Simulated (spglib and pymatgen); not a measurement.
```yaml
crystal:
  lattice:
    - [6.02499, 0.00000, 0.00000]
    - [0.00000, 6.02499, 0.00000]
    - [0.00000, 0.00000, 4.31085]
  atoms:
    - { symbol: V, position: [0.00000, 0.50000, 0.20780] }
    - { symbol: V, position: [0.50000, 0.00000, 0.79220] }
    - { symbol: P, position: [0.50000, 0.50000, 0.50000] }
    - { symbol: P, position: [0.00000, 0.00000, 0.50000] }
    - { symbol: O, position: [0.45036, 0.30035, 0.70629] }
    - { symbol: O, position: [0.19965, 0.95036, 0.70629] }
    - { symbol: O, position: [0.54964, 0.69965, 0.70629] }
    - { symbol: O, position: [0.80035, 0.04964, 0.70629] }
    - { symbol: O, position: [0.04964, 0.19965, 0.29371] }
    - { symbol: O, position: [0.30035, 0.54964, 0.29371] }
    - { symbol: O, position: [0.95036, 0.80035, 0.29371] }
    - { symbol: O, position: [0.69965, 0.45036, 0.29371] }
    - { symbol: O, position: [0.00000, 0.50000, 0.83737] }
    - { symbol: O, position: [0.50000, 0.00000, 0.16263] }
```

Problem. Compute the reciprocal basis b1, b2, b3 (a_i·b_j = 2π δ_ij).

Solution. rows in 1/Å:
```
1.0429  0.0000  0.0000
0.0000  1.0429  0.0000
0.0000  0.0000  1.4575
```

Zone volume 1.585 Å⁻³.

Problem. How many irreducible k-points remain of a Γ-centred 6×6×8 mesh, with time reversal?

Solution. 55 of 288.

Coordinates from mp-763482 of the Materials Project (computed, not measured). Worked out with spglib and pymatgen to 0.01 Å.
